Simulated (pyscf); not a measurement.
Thermochemistry of product channels of HO–SiH₂–Cl + H atom (H•) on the doublet surface, in kcal/mol, from ωB97M-D3(BJ)/def2-TZVP energies (ideal gas, 1 atm, RRHO with modes under 100 cm⁻¹ raised to 100, one conformer, R ln 2 for rigid chiral ones). PySCF, gas phase, ωB97X-D3(BJ)/def2-SVP geometries.

| products | ΔE | ΔH(298 K) | ΔG(298 K) | ΔG(900 K) |
|---|---|---|---|---|
| HO–SiH•–Cl + hydrogen (H₂) | -10.3 | -9.5 | -10.9 | -13.7 |
| water (H₂O) + silylene (SiH₂) [singlet] + Cl atom (Cl•) | ? | +97.2 | +86.7 | +66.7 |

Problem. Fill in the missing entries.

Solution. 
- water (H₂O) + silylene (SiH₂) [singlet] + Cl atom (Cl•), ΔE: +95.8

These are energies of the channels, which say nothing of barriers. Left out: orbital degeneracy and the spin-orbit lowering of Cl.
